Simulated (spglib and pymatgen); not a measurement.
## La7Pt3: a form to analyse

Space group P6₃mc (No. 186); a = b = 10.3427 Å, c = 6.6220 Å, α = β = 90.00°, γ = 120.00°

| atom | site | symmetry | x | y | z |
|---|---|---|---|---|---|
| La | 2b | 3m. | 0.6667 | 0.3333 | 0.4648 |
| La | 6c | .m. | 0.2531 | 0.1265 | 0.2447 |
| La | 6c | .m. | 0.0728 | 0.5364 | 0.4360 |
| Pt | 6c | .m. | 0.1884 | 0.3768 | 0.1954 |

Problem. Which reflections appear in the electron diffraction pattern down [110]?

Solution. one of each Friedel pair, out to 0.47 1/Å (kinematic intensities, thin crystal, no double diffraction; above 0.5 % of the strongest):

```tsv
hkl	g (1/Å)	d (Å)	I (%)
1 -1 1	0.188	5.325	4.0
1 -1 -1	0.188	5.325	4.0
2 -2 0	0.223	4.479	0.6
002	0.302	3.311	25
1 -1 2	0.322	3.106	36
1 -1 -2	0.322	3.106	36
3 -3 0	0.335	2.986	34
3 -3 1	0.367	2.722	56
3 -3 -1	0.367	2.722	56
2 -2 2	0.376	2.662	60
2 -2 -2	0.376	2.662	60
4 -4 0	0.447	2.239	5.9
3 -3 2	0.451	2.217	13
3 -3 -2	0.451	2.217	13
1 -1 3	0.467	2.143	0.9
1 -1 -3	0.467	2.143	0.9
```

Structure: Materials Project mp-1189501, relaxed with DFT. By spglib and pymatgen, symprec 0.01 Å.
